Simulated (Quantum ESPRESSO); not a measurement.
## An isovalent swap in BeS: field gradients

Host, cell and atoms relaxed with PBE and no dispersion term (field gradients by a PBE PAW density (pw.x of a modified build of Quantum ESPRESSO, JTH datasets) with the all-electron reconstruction of Petrilli and co-workers, 20 Ha, k-mesh 5×5×5 through Γ):

```tsv
site	site symmetry	Vzz (a.u.)	η_Q	∣C_Q∣ (MHz)
Be (atoms 1, 3, 5, 7)	-43m	0	–	0 (⁹Be)
S (atoms 2, 4, 6, 8)	-43m	0	–	0 (³³S)
```

Its cell: a = 4.8761 Å, b = 4.8761 Å, c = 4.8761 Å, α = 90.00°, β = 90.00°, γ = 90.00°.

Changed cell (atom 1 is the new one; 20 Ha, k-mesh 5×5×5 through Γ):

```xyz
8
Lattice="5.0931 0.0000 0.0000 0.0000 5.0931 0.0000 0.0000 0.0000 5.0931" Properties=species:S:1:pos:R:3 pbc="T T T"
Mg     0.0000     0.0000     0.0000
S      1.3697     1.3697     1.3697
Be     0.0000     2.5465     2.5465
S      1.3697     3.7234     3.7234
Be     2.5465     0.0000     2.5465
S      3.7234     1.3697     3.7234
Be     2.5465     2.5465     0.0000
S      3.7234     3.7234     1.3697
```
The cell was made here from a computed Materials Project entry: one of 4 Be replaced by Mg, cell and atoms relaxed (PBE without dispersion, pw.x of Quantum ESPRESSO, symmetry kept). The parent is BeS in F-43m; whether this form has been observed was not checked. The swapped cell is a model, not a known phase. Stability against distortions was not tested.

Quadrupole moments taken as inputs (sizes, barn, from the tables of PySCF and pymatgen): ⁹Be 0.0529, ³³S 0.0678, ²⁵Mg 0.199.

Principal values are ordered |Vxx| ≤ |Vyy| ≤ |Vzz|, η = (Vxx − Vyy)/Vzz, and C_Q = eQVzz/h is given by its size. Cores are frozen. Against all-electron runs on small test molecules, this scheme's |Vzz| missed by −3 % on S. Static lattice: thermal averaging is not included.

**Question.** What do the sites of the changed cell show?

**Answer.** 
```tsv
site	distance to atom 1 (Å)	Vzz (a.u.)	η_Q	∣C_Q∣ (MHz)
Mg (atom 1)	–	0	–	0
S (atoms 2, 4, 6, 8)	2.37	-0.603	0.00	9.60
Be (atoms 3, 5, 7)	3.60	under 0.02	–	under 0.25
```
The swap repeats in every cell, so this is an ordered compound and not a dilute impurity.
